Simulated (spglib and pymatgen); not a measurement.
```cif
data_As4P4Pt4
_chemical_formula_sum 'P4 As4 Pt4'
_space_group_name_H-M_alt 'P213'
_space_group_IT_number 198
_space_group_name_Hall 'P 2ac 2ab 3'
_cell_length_a 5.91059
_cell_length_b 5.91059
_cell_length_c 5.91059
_cell_angle_alpha 90.000
_cell_angle_beta 90.000
_cell_angle_gamma 90.000
loop_
_atom_site_label
_atom_site_type_symbol
_atom_site_symmetry_multiplicity
_atom_site_Wyckoff_symbol
_atom_site_fract_x
_atom_site_fract_y
_atom_site_fract_z
_atom_site_occupancy
P1 P 4 a 0.38540 0.38540 0.38540 1
As1 As 4 a 0.61286 0.61286 0.61286 1
Pt1 Pt 4 a 0.99086 0.99086 0.99086 1
```

Problem. Compute the powder pattern for Cu Kα radiation (λ = 1.54184 Å).

Solution. Simulated powder pattern, Cu Kα, λ = 1.54184 Å (kinematic, ideal powder, no thermal factors, no anomalous dispersion; the 30 strongest lines at most, above 1 %, up to 2θ = 90°):

```
2θ (°)  I/Imax (%)          hkl
------  ----------  -----------
21.26          1.3        (110)
26.11           87        (111)
30.24           93        (200)
33.91           25  (210)+(201)
37.26           14        (211)
43.30           61        (220)
46.07          2.3        (221)
51.26          100        (311)
53.72           22        (222)
56.10          5.3  (302)+(320)
58.42          9.5  (321)+(312)
62.90          2.2        (400)
65.06          2.1  (401)+(322)
67.20          2.5  (330)+(411)
69.30           23        (331)
71.37           23  (420)+(402)
73.41          4.5  (421)+(412)
75.44          2.0        (332)
79.43           20        (422)
83.37          3.8  (431)+(510)
85.33           35  (511)+(333)
89.24          5.4  (423)+(432)
```

Coordinates from mp-1228792 of the Materials Project (computed, not measured). (spglib and pymatgen; tolerance 0.01 Å.)
